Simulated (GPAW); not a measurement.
GPAW run on ZrC (I4mm, 2 atoms in the cell): self-consistent single point.

Level of theory: PBE, GPAW PAW datasets PBE (gpaw-data 1.0.1) (plane waves; GPAW).

```
CELL_PARAMETERS angstrom
      0.00000     2.35705     2.35705
      2.35705     0.00000     2.35705
      2.35705     2.35705     0.00000
ATOMIC_POSITIONS crystal
  Zr 0.01061 0.01061 0.98939
  C  0.50000 0.50000 0.50000
```

Reference input (self-consistent single point, DFT PBE, plane waves, GPAW PAW datasets PBE (gpaw-data 1.0.1)): mode = pw; ecut = 900 eV; xc = PBE; kpts = 6 6 6; mesh shift (steps) = 0 0 0; occupations.name = fermi-dirac; occupations.width = 0.1 eV; nbands = -10; symmetry.symmorphic = false; symmetry.tolerance = 0.0005; maxiter = 150. This run's input differs from it in these lines:

```diff
@@ -16,3 +16,3 @@
             occupations=FermiDirac(0.1),
-            nbands=-10,
+            nbands=8,
             symmetry={'symmorphic': False, 'tolerance': 0.0005},
```

Output, abridged:

```
     iter     time        total  log10-change:
                         energy   eigst   dens
iter:   1 --:--:--   -20.176192
iter:   2 --:--:--   -19.570755   -0.34  -0.85
iter:   3 --:--:--   -18.195613   +0.58  -0.90
iter:   4 --:--:--   -18.281739   -0.63  -1.44
iter:   5 --:--:--   -23.230622   +0.81  -1.42
iter:   6 --:--:--   -18.126559   +0.54  -0.78
iter:   7 --:--:--   -18.266611   -0.56  -1.88
iter:   8 --:--:--   -18.312794   -0.89  -2.53
iter:   9 --:--:--   -18.310404   -1.60  -2.18
iter:  10 --:--:--   -18.307274c  -1.93  -2.24
iter:  11 --:--:--   -18.308129c  -2.10  -2.34
iter:  12 --:--:--   -18.313028c  -2.14  -2.34
   [... lines left out ...]
iter: 150 --:--:--   -18.337289c  -4.17  -4.75c

Did not converge!

Here are some tips:

1) Make sure the geometry and spin-state is physically sound.
2) Use less aggressive density mixing.
3) Solve the eigenvalue problem more accurately at each scf-step.
4) Use a smoother distribution function for the occupation numbers.
5) Try adding more empty states.
6) Use enough k-points.
7) Don't let your structure optimization algorithm take too large steps.
8) Solve the Poisson equation more accurately.
9) Better initial guess for the wave functions.

See details here:

    https://gpaw.readthedocs.io/documentation/convergence.html
Traceback (most recent call last):
   [... frames left out ...]
gpaw.KohnShamConvergenceError: Did not converge!  See text output for help.
```

The run ended unconverged after 150 iterations. 

The starting cell has typed, rounded lattice constants, without a prior relaxation at this level. Its lattice was rescaled by up to half a per cent. One atom was moved a little off its site on purpose.

Cost on one core of a shared machine: roughly 90 s.
